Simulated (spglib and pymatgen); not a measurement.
Space group I4/mcm (No. 140); a = b = 8.670 Å, c = 12.460 Å, α = β = γ = 90.00°

```
atom  site  symmetry       x       y       z
----  ----  --------  ------  ------  ------
Ca      4a       422  0.0000  0.0000  0.2500
Cu     16k       m..  0.0552  0.2013  0.0000
Cu     16l       ..m  0.1079  0.3921  0.1741
Cu      4d      m.mm  0.0000  0.5000  0.0000
Sn     16l       ..m  0.3141  0.1859  0.1266
```

Task: Compute the powder pattern for Cu Kα radiation (λ = 1.54184 Å).

Result: Simulated powder pattern, Cu Kα, λ = 1.54184 Å (kinematic, ideal powder, no thermal factors, no anomalous dispersion; the 30 strongest lines at most, above 1 %, up to 2θ = 90°):

```tsv
2θ (°)	I/Imax (%)	hkl
14.22	14	(002)
14.45	54	(110)
20.49	19	(200)
24.04	14	(211)
29.13	9.2	(220)
31.57	13	(213)
32.23	14	(114)
32.55	11	(222)
32.66	11	(310)
35.49	59	(204)
35.78	43	(312)
41.32	19	(224)
43.15	58	(215)
43.49	78	(323)
43.58	17	(006)
43.65	100	(411)
44.00	37	(314)
44.24	11	(402)
44.32	34	(330)
48.52	13	(413)
51.35	9.3	(404)
53.64	9.0	(334)
69.14	24	(417)
69.75	15	(613)
70.13	8.5	(534)
75.82	14	(624)
76.97	8.8	(338)
77.91	8.6	(550)+(710)
83.63	8.1	(419)
84.66	13	(723)
```

The structure is the DFT-relaxed one (GGA, GGA+U or r2SCAN) of Materials Project entry mp-571034. (spglib and pymatgen; tolerance 0.01 Å.)
